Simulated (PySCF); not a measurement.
Gas-phase reaction: BF + F₂ + B₂H₆ → 3 BH₂F

Method: PySCF energies (xtb for GFN2) plus ideal-gas RRHO corrections (1 bar). † marks an energy on the PBE0/def2-TZVP geometry and frequencies; other levels use their own. CCSD(T) freezes the core. All species are closed-shell singlets. BH₂F: computed as isolated molecules; such fragments, hydroxides, amides, oligomers or adducts are transient or little studied in the gas. CCSD(T) isn't extrapolated to the basis-set limit.

PBE/def2-TZVP† gives ΔH°(298 K) = -812 kJ.

### Question
What do CCSD(T)/def2-SVP†, GFN2-xTB, PBE0/def2-QZVP† give?

### Answer
CCSD(T)/def2-SVP†: -871 kJ; GFN2-xTB: -921 kJ; PBE0/def2-QZVP†: -851 kJ. For scale, ΔH°(298 K) is -812 kJ at this level, -853 kJ at ωB97M-V/def2-TZVP†, and runs from -984 to -812 kJ over the 20 levels computed.
